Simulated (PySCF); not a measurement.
Gas-phase reaction: InCl3 + 3 BrCl ⇌ InBr3 + 3 Cl2

Computed with PySCF and rigid-rotor harmonic-oscillator thermochemistry at 1 bar. † marks an energy on the PBE0/def2-TZVP geometry and frequencies; other levels use their own. MP2 and CCSD(T) freeze the core. All species are closed-shell singlets. B3LYP is the form with VWN-RPA correlation. In: scalar-relativistic def2 core potential, no spin-orbit coupling. Br: all electrons, no relativistic terms. MP2 isn't extrapolated to the basis-set limit; its ΔH°(298 K) is 73.1 kJ in def2-SVP and 63.3 kJ in def2-TZVPP. CCSD(T) isn't extrapolated to the basis-set limit; its ΔH°(298 K) is 74.7 kJ in def2-SVP and 64.4 kJ in def2-TZVPP. The harmonic model lacks anharmonicity and excited electronic states, which grow with temperature; levels with a mode under 35 cm⁻¹ are left out. Soft modes under 120 cm⁻¹ make the harmonic entropy rough for InCl3, InBr3.

| level | ΔE electronic, kJ | ΔH°(298 K), kJ | ΔS°(298 K), J/K | ΔG°(1400 K), kJ |
|---|---|---|---|---|
| B3LYP/def2-TZVP† | 67 | 68 | -17 | 91 |
| CCSD(T)/def2-SVP† | 74 | 75 | -17 | 98 |
| CCSD(T)/def2-TZVPP† | 64 | 64 | -17 | 88 |
| MP2/def2-TZVPP† | 63 | 63 | -17 | 87 |
| PBE0/def2-TZVP | 60 | 61 | -17 | 84 |
| ωB97M-V/def2-TZVP† | 64 | 65 | -17 | 88 |
ΔH° is lowest at PBE0/def2-TZVP and highest at CCSD(T)/def2-SVP†. No reference value is set beside these.
